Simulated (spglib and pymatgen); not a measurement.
# PrNdAl4 in F-43m

Space group F-43m (No. 216); a = b = c = 8.040 Å, α = β = γ = 90.00°

| atom | site | symmetry | x | y | z |
|---|---|---|---|---|---|
| Pr | 4a | -43m | 0.0000 | 0.0000 | 0.0000 |
| Nd | 4d | -43m | 0.7500 | 0.7500 | 0.7500 |
| Al | 16e | .3m | 0.3751 | 0.3751 | 0.3751 |

Task: What layers does a cut along (001) meet, and what is the surface unit cell?

Result: Surface mesh 5.685 Å × 5.685 Å, angle 90.0°, area 32.32 Å². The stacking repeats (up to a lateral shift) every 4.020 Å. Layers (atoms within 0.1 Å grouped), per mesh:

```json
[
 {"layer": "1", "height (Å)": "0.00", "atoms": "Nd", "gap to next (Å)": "1.01"},
 {"layer": "2", "height (Å)": "1.01", "atoms": "Al2", "gap to next (Å)": "1.00"},
 {"layer": "3", "height (Å)": "2.01", "atoms": "Pr", "gap to next (Å)": "1.00"},
 {"layer": "4", "height (Å)": "3.01", "atoms": "Al2", "gap to next (Å)": "1.01"}
]
```

Structure: Materials Project mp-1219707, relaxed with DFT. Worked out with spglib and pymatgen to 0.01 Å.
